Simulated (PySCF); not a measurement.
Gas-phase reaction: TaCl₃NH + O = TaOCl₃ + NH

Energies from PySCF, thermal terms from the rigid-rotor harmonic-oscillator model, ideal gas at 1 bar. † marks an energy on the PBE0/def2-TZVP geometry and frequencies. MP2 freezes the core. Open shells (unrestricted): O (multiplicity 3, electronic degeneracy 9), NH (multiplicity 3); the rest are closed-shell singlets. Spin-orbit splitting is ignored; it lowers the true energy and changes the entropy of O. Ta: scalar-relativistic def2 core potential, no spin-orbit coupling. TaCl₃NH: computed as isolated molecules; such fragments, hydroxides, amides, oligomers or adducts are transient or little studied in the gas. MP2 isn't extrapolated to the basis-set limit; its ΔH°(298 K) is -171.0 kJ in def2-SVP and -177.4 kJ in def2-TZVPP. The harmonic model lacks anharmonicity and excited electronic states, which grow with temperature; levels with a mode under 35 cm⁻¹ are left out. Soft modes under 120 cm⁻¹ make the harmonic entropy rough for TaCl₃NH, TaOCl₃.

```tsv
level	ΔE electronic, kJ	ΔH°(298 K), kJ	ΔS°(298 K), J/K	ΔG°(1400 K), kJ
MP2/def2-SVP†	-164	-171	13	-185
MP2/def2-TZVPP†	-170	-177	13	-191
PBE/def2-TZVP†	-181	-188	13	-202
PBE0/def2-QZVP†	-160	-168	13	-181
ωB97M-V/def2-TZVP†	-158	-165	13	-178
```
ΔH° is lowest at PBE/def2-TZVP† and highest at ωB97M-V/def2-TZVP†. No reference value is set beside these.
